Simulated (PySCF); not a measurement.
Gas-phase reaction: 2 CuBr + 2 F = 2 CuF + Br₂

Energies from PySCF, thermal terms from the rigid-rotor harmonic-oscillator model, ideal gas at 1 bar. † marks an energy on the PBE0/def2-TZVP geometry and frequencies. CCSD(T) freezes the core. Open shells (unrestricted): F (multiplicity 2, electronic degeneracy 6); the rest are closed-shell singlets. Spin-orbit splitting is ignored; it lowers the true energy and changes the entropy of F. B3LYP is the form with VWN-RPA correlation. Br, Cu: all electrons, no relativistic terms. CCSD(T) isn't extrapolated to the basis-set limit; its ΔH°(298 K) is -254.1 kJ in def2-SVP and -323.0 kJ in def2-TZVPP. The harmonic model lacks anharmonicity and excited electronic states, which grow with temperature; levels with a mode under 35 cm⁻¹ are left out. Warning, large T1 diagnostic: CuBr, CuF (CCSD(T)/def2-TZVPP†).

ΔH° and ΔS° at 298 K: B3LYP/def2-TZVP† -348 kJ, -120 J/K; BLYP/def2-TZVP† -404 kJ, -120 J/K; CCSD(T)/def2-TZVPP† -323 kJ, -120 J/K; M06-2X/def2-TZVP† -326 kJ, -120 J/K.

Problem. With the heat capacities included, give log10 K (1 bar) at 800, 1000, 1200, 1400, 1600 K from B3LYP/def2-TZVP†, BLYP/def2-TZVP†, CCSD(T)/def2-TZVPP†, M06-2X/def2-TZVP†.

Solution. 
```json
[
 {"T (K)": "800", "B3LYP/def2-TZVP†": "16.3", "BLYP/def2-TZVP†": "20.0", "CCSD(T)/def2-TZVPP†": "14.7", "M06-2X/def2-TZVP†": "14.9"},
 {"T (K)": "1000", "B3LYP/def2-TZVP†": "11.7", "BLYP/def2-TZVP†": "14.6", "CCSD(T)/def2-TZVPP†": "10.4", "M06-2X/def2-TZVP†": "10.5"},
 {"T (K)": "1200", "B3LYP/def2-TZVP†": "8.6", "BLYP/def2-TZVP†": "11.1", "CCSD(T)/def2-TZVPP†": "7.5", "M06-2X/def2-TZVP†": "7.7"},
 {"T (K)": "1400", "B3LYP/def2-TZVP†": "6.4", "BLYP/def2-TZVP†": "8.5", "CCSD(T)/def2-TZVPP†": "5.5", "M06-2X/def2-TZVP†": "5.6"},
 {"T (K)": "1600", "B3LYP/def2-TZVP†": "4.8", "BLYP/def2-TZVP†": "6.6", "CCSD(T)/def2-TZVPP†": "4.0", "M06-2X/def2-TZVP†": "4.0"}
]
```
